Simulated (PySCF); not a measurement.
Tautomers of Oc1ccccn1. Gas-phase values, no solvent. One relaxed conformer stands for each flexible species; it need not be the lowest. Strings in code marks are SMILES.

Level of theory: PySCF with PBE0-D4/def2-TZVP // PBE0-D4/def2-SVP. Excitations are Tamm–Dancoff values on a coarser integration grid. The basis has no diffuse functions, so Rydberg states are missing or too high.

```tsv
species	S1 oscillator strength	S1 excitation (TDA) (eV)
`Oc1ccccn1` (H–O–C–N torsion 0°)	0.085	5.30
`O=C1CC=CC=N1`	0.003	___
`c1ccc[nH]c1=O`	0.139	4.69
```

What belongs in the gaps?


- `O=C1CC=CC=N1`, S1 excitation (TDA) (eV): 3.17
